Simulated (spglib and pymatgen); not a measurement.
# Ni2P in P-62m

```cif
data_Ni6P3
_chemical_formula_sum 'Ni6 P3'
_space_group_name_H-M_alt 'P-62m'
_space_group_IT_number 189
_space_group_name_Hall 'P -6 -2'
_cell_length_a 5.81965
_cell_length_b 5.81965
_cell_length_c 3.33582
_cell_angle_alpha 90.000
_cell_angle_beta 90.000
_cell_angle_gamma 120.000
loop_
_atom_site_label
_atom_site_type_symbol
_atom_site_symmetry_multiplicity
_atom_site_Wyckoff_symbol
_atom_site_fract_x
_atom_site_fract_y
_atom_site_fract_z
_atom_site_occupancy
Ni1 Ni 3 g 0.39970 0.39970 0.50000 1
Ni2 Ni 3 f 0.00000 0.25980 0.00000 1
P1 P 2 c 0.33333 0.66667 0.00000 1
P2 P 1 b 0.00000 0.00000 0.50000 1
```

Problem. Do the factor-group analysis of the Γ-point phonons.

Solution. Point group -6m2, 9 atoms in the primitive cell, 27 modes. Γ = 2A1' + 2A2' + 7E' + A1'' + 4A2'' + 2E''. Acoustic: E' + A2''. IR active: 6E' + 3A2''. Raman active: 2A1' + 6E' + 2E''. Silent: 2A2' + A1''. (Labels as in phonopy's character tables, standard setting.)

Coordinates from mp-21167 of the Materials Project (computed, not measured). Analysis: spglib and pymatgen, 0.01 Å.
